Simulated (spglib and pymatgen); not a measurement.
```yaml
crystal:
  lattice:
    - [3.80402, 2.19625, 6.08893]
    - [-3.80402, 2.19625, 6.08893]
    - [0.00000, -4.39250, 6.08893]
  atoms:
    - { symbol: Rb, position: [0.25798, 0.25798, 0.25798] }
    - { symbol: Rb, position: [0.75798, 0.75798, 0.75798] }
    - { symbol: Ca, position: [0.00588, 0.00588, 0.00588] }
    - { symbol: Ca, position: [0.50588, 0.50588, 0.50588] }
    - { symbol: Cl, position: [0.25331, 0.69586, 0.81546] }
    - { symbol: Cl, position: [0.81546, 0.25331, 0.69586] }
    - { symbol: Cl, position: [0.69586, 0.81546, 0.25331] }
    - { symbol: Cl, position: [0.31546, 0.19586, 0.75331] }
    - { symbol: Cl, position: [0.19586, 0.75331, 0.31546] }
    - { symbol: Cl, position: [0.75331, 0.31546, 0.19586] }
```

Give the reciprocal lattice vectors (with 2π) and the volume of the Brillouin zone.

rows in 1/Å:
```
 0.8259   0.4768   0.3440
-0.8259   0.4768   0.3440
 0.0000  -0.9536   0.3440
```

Zone volume 0.8127 Å⁻³.

Reduce the Γ-centred 4×4×4 Monkhorst–Pack mesh by symmetry and time reversal: how many points are left?

13 of 64.

Structure: Materials Project mp-998324, relaxed with DFT. Worked out with spglib and pymatgen to 0.01 Å.
